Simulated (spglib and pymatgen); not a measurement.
```
CELL_PARAMETERS angstrom
      9.06200     0.00000     0.00000
      0.00000    10.95772     0.00000
      0.00000     0.00000     9.22779
ATOMIC_POSITIONS crystal
  Tl 0.93046 0.55157 0.19507
  Tl 0.06954 0.44843 0.80493
  Tl 0.56954 0.44843 0.69507
  Tl 0.43046 0.55157 0.30493
  Tl 0.43046 0.94843 0.30493
  Tl 0.56954 0.05157 0.69507
  Tl 0.06954 0.05157 0.80493
  Tl 0.93046 0.94843 0.19507
  Tl 0.39578 0.25000 0.10671
  Tl 0.60422 0.75000 0.89329
  Tl 0.10422 0.75000 0.60671
  Tl 0.89578 0.25000 0.39329
  As 0.28134 0.25000 0.52688
  As 0.71866 0.75000 0.47312
  As 0.21866 0.75000 0.02688
  As 0.78134 0.25000 0.97312
  S  0.99961 0.75000 0.93218
  S  0.00039 0.25000 0.06782
  S  0.50039 0.25000 0.43218
  S  0.49961 0.75000 0.56782
  S  0.84228 0.58822 0.53367
  S  0.15772 0.41178 0.46633
  S  0.65772 0.41178 0.03367
  S  0.34228 0.58822 0.96633
  S  0.34228 0.91178 0.96633
  S  0.65772 0.08822 0.03367
  S  0.15772 0.08822 0.46633
  S  0.84228 0.91178 0.53367
  S  0.69129 0.75000 0.23700
  S  0.30871 0.25000 0.76300
  S  0.80871 0.25000 0.73700
  S  0.19129 0.75000 0.26300
```

Problem. Reduce this cell to its standard setting and name the space group.

Solution. Orthorhombic, point group mmm, Pearson symbol oP32; the primitive cell holds 32 atoms. Sites, in one of the equivalent choices of origin:

Space group Pnma (No. 62); a = 9.062 Å, b = 10.958 Å, c = 9.228 Å, α = β = γ = 90.00°

```csv
atom,site,symmetry,x,y,z
Tl,8d,1,0.0695,0.0516,0.8049
Tl,4c,.m.,0.3958,0.2500,0.1067
As,4c,.m.,0.2187,0.7500,0.0269
S,4c,.m.,0.0004,0.2500,0.0678
S,8d,1,0.1577,0.0882,0.4663
S,4c,.m.,0.1913,0.7500,0.2630
```

Coordinates from mp-5704 of the Materials Project (computed, not measured). Worked out with spglib and pymatgen to 0.01 Å.
